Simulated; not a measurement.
An input for the program (CdSe (Cadmoselite)):

```yaml
crystal:
  lattice:
    - [4.3, 0.0, 0.0]
    - [-2.15, 3.7239092363, 0.0]
    - [0.0, 0.0, 7.02]
  atoms:
    - { symbol: Cd, position: [0.3333333333, 0.6666666667, 0.0] }
    - { symbol: Cd, position: [0.6666666667, 0.3333333333, 0.5] }
    - { symbol: Se, position: [0.3333333333, 0.6666666667, 0.385] }
    - { symbol: Se, position: [0.6666666667, 0.3333333333, 0.885] }
kpoints:
  mp_grid: { grid: [6, 6, 2] }
  band_path:
    path:
      - [0.0, 0.0, 0.0]
      - [0.5, 0.0, 0.0]
      - [0.33333333, 0.33333333, 0.0]
      - [0.0, 0.0, 0.5]
      - [0.5, 0.0, 0.5]
      - [0.33333333, 0.33333333, 0.5]
    npoints: 1
hamiltonian:
  xc: hse06
  pseudopotentials: { kind: paw, paw: { folder: soft_1 } }
scf:
  occupations: { method: fixed }
  n_extra_bands: 5
output:
  eigenvalues: true
```

The database entry behind the starting cell differs from later determinations by our own check (inner coordinate of an old entry), so it need not match the best structure at ambient conditions.

```sh
dft run input.yaml --threads 3 --pin off --max-ram 92160MiB --backend cuda --events-out ev --progress --plain --runs-dir out --devices 1 --max-vram 13GiB
```

Question: Estimate wall time and host memory on 1 × NVIDIA H100 80GB HBM3 (shared by 6 runs) with 3 threads of AMD EPYC 7R13 (Zen 3), shared host.

It took 23 s; on shared hardware allow 12 s to 46 s. Peak host memory was 1.4 GiB. The sizes that set the cost: 2189 plane waves a state, 14 irreducible k points and 15 SCF cycles.

Exact exchange couples every pair of k points and filled bands, so it costs far more than a semilocal run.

[Paths, hosts, dates, memory and timing lines, banners, echoed tables and standing remarks are left out of the program output.]

[Logs are printed without paths, hosts, clocks, repeated set-up lines and the standing remarks that a program may print on its own settings, such as how far it seeks lower states.]

[Runs of the session that timed out or met a known fault of the program may be left out.]

[Cells called generated may have been cut or substituted from an entry of the Crystallography Open Database or the Materials Project.]

[Hosts, paths, dates, database ids (printed as entryN), source tags and the programs' standing remarks are cut or masked in the printed files.]
